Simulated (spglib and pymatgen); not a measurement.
**Ce₄Si₃Rh₄ structure problem**

Ce$_{4}$Si$_{3}$Rh$_{4}$: monoclinic, a = 20.5870 Å, b = 5.6285 Å, c = 7.9045 Å, α = 90.00°, β = 110.15°, γ = 90.00°.

Problem. Give the spacings of the planes (131) and (1 1 -1) and the angle between them.

Solution. d(131) = 1.797 Å, d(1 1 -1) = 4.584 Å, angle between normals 49.3°; both lie in the zone [-2 1 -1].

Problem. Give the spacings of the planes (3 -1 3) and (-1 2 2) and the angle between them.

Solution. d(3 -1 3) = 1.952 Å, d(-1 2 2) = 2.282 Å, angle between normals 78.4°; both lie in the zone [-8 -9 5].

Problem. Compute d for (010) and (3 1 -1) and their interplanar angle.

Solution. d(010) = 5.629 Å, d(3 1 -1) = 4.103 Å, angle between normals 43.2°; both lie in the zone [-1 0 -3].

The structure is the DFT-relaxed one (GGA, GGA+U or r2SCAN) of Materials Project entry mp-1006390. Worked out with spglib and pymatgen to 0.01 Å.
